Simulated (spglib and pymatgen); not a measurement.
Simulated powder pattern, Co Kα, λ = 1.79026 Å (kinematic, ideal powder, no thermal factors, no anomalous dispersion; the 14 strongest lines at most, above 1 %, up to 2θ = 90°):

```
2θ (°)  I/Imax (%)
------  ----------
16.86           29
24.03           54
33.92           37
34.10           47
42.03           24
48.24          100
48.35           65
48.75           61
48.78           60
48.89           44
49.20           61
54.60           88
55.09           31
71.38           34
```

**Question.** Pick the candidate that matches the pattern.
A) Y2Ga3Cu, P3m1 (No. 156), a = b = 4.3337 Å, c = 7.2821 Å, α = β = 90.00°, γ = 120.00°
B) Y(AlGe)2, P-3m1 (No. 164), a = b = 4.2909 Å, c = 6.6215 Å, α = β = 90.00°, γ = 120.00°
C) YInCu4, F-43m (No. 216), a = b = c = 7.1779 Å, α = β = γ = 90.00°
D) YAl7Cu5, Imm2 (No. 44), a = 5.0760 Å, b = 8.6704 Å, c = 8.6007 Å, α = β = γ = 90.00°

**Answer.** D, YAl7Cu5, Imm2 (No. 44), a = 5.0760 Å, b = 8.6704 Å, c = 8.6007 Å, α = β = γ = 90.00°

Other candidates: Y(AlGe)2, DFT-relaxed, Materials Project mp-10521; YInCu4, DFT-relaxed, Materials Project mp-1071645; Y2Ga3Cu, DFT-relaxed, Materials Project mp-1216081.

The structure is the DFT-relaxed one (GGA, GGA+U or r2SCAN) of Materials Project entry mp-1216017. By spglib and pymatgen, symprec 0.01 Å.
